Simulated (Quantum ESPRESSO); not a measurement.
Worked example: self-consistent single point of MoSi₂ (P1, 3 atoms in the cell) in Quantum ESPRESSO.

Computed with PBE, GBRV 1.5 ultrasoft (PBE) pseudopotentials (plane waves; Quantum ESPRESSO).

The change in words: lattice scaled by 0.98. Reference geometry:
```
CELL_PARAMETERS angstrom
     -1.60500     1.60500     3.92500
      1.60500    -1.60500     3.92500
      1.60500     1.60500    -3.92500
ATOMIC_POSITIONS crystal
  Si 0.65162 0.66315 0.99126
  Si 0.34219 0.31510 0.97653
  Mo 0.00618 0.02174 0.03221
```

Reference input (self-consistent single point, DFT, PBE, plane waves, GBRV 1.5 ultrasoft (PBE) pseudopotentials): ecutwfc = 40 Ry; ecutrho = 320 Ry; occupations = smearing; smearing = gauss; degauss = 0.0073499 Ry; potentials = {Si: si_pbe_v1.uspp.F.UPF, Mo: mo_pbe_v1.uspp.F.UPF}; K_POINTS = automatic 7 7 9 0 0 0; conv_thr = 1e-11 Ry; mixing_beta = 0.7. This run's input differs from it in these lines:

```diff
@@ -26,5 +26,5 @@
 CELL_PARAMETERS angstrom
-  -1.605000000     1.605000000     3.925000000
-   1.605000000    -1.605000000     3.925000000
-   1.605000000     1.605000000    -3.925000000
+  -1.572900000     1.572900000     3.846500000
+   1.572900000    -1.572900000     3.846500000
+   1.572900000     1.572900000    -3.846500000
 ATOMIC_POSITIONS crystal
```

The program printed (abridged):

```
     Self-consistent Calculation

     iteration #  1     ecut=    40.00 Ry     beta= 0.70

     Threshold (ethr) on eigenvalues was too large:
     Diagonalizing with lowered threshold

     total energy              =    -158.59469080 Ry
     estimated scf accuracy    <       0.07732587 Ry

     iteration #  2     ecut=    40.00 Ry     beta= 0.70

     total energy              =    -158.59238282 Ry
     estimated scf accuracy    <       0.11464526 Ry

     iteration #  3     ecut=    40.00 Ry     beta= 0.70

     total energy              =    -158.61873303 Ry
     estimated scf accuracy    <       0.00547453 Ry

   [... 6 blocks of this kind left out ...]

     iteration # 10     ecut=    40.00 Ry     beta= 0.70

     total energy              =    -158.61966703 Ry
     estimated scf accuracy    <          5.8E-11 Ry

     iteration # 11     ecut=    40.00 Ry     beta= 0.70
     End of self-consistent calculation

     Number of k-points >= 100: set verbosity='high' to print the bands.

     the Fermi energy is    17.0998 ev

!    total energy              =    -158.61966703 Ry
     estimated scf accuracy    <          7.4E-13 Ry
     smearing contrib. (-TS)   =      -0.00004230 Ry
     internal energy E=F+TS    =    -158.61962473 Ry

     convergence has been achieved in  11 iterations

     Forces acting on atoms (cartesian axes, Ry/au):

     atom    1 type  1   force =     0.00673358    0.01876485    0.02863013
     atom    2 type  1   force =     0.05254347    0.00150531   -0.04993185
     atom    3 type  2   force =    -0.05927705   -0.02027016    0.02130172

     Total force =     0.104172     Total SCF correction =     0.000002

          total   stress  (Ry/bohr**3)                   (kbar)     P=      186.56
   0.00116574   0.00004771  -0.00010500          171.49        7.02      -15.45
   0.00004771   0.00125919   0.00002241            7.02      185.23        3.30
  -0.00010500   0.00002241   0.00137978          -15.45        3.30      202.97

   JOB DONE.
```

The run converged in 11 iterations. Against the reference run the free energy goes up by 53.4 meV/atom, the pressure goes from 3.57 to 18.66 GPa and the largest force goes from 1.456 to 1.864 eV/Å.

The starting cell has typed, rounded lattice constants, without a prior relaxation at this level. Its atoms were displaced at random from the sites of space group no. 139. For this run, on top of that: lattice scaled by 0.98. Spin polarisation is off. With a pressure of about 19 GPa the cell is away from its equilibrium volume at this level. Forces in this geometry exceed 1 eV/Å.

Cost on one core of a shared machine: roughly 9 min.
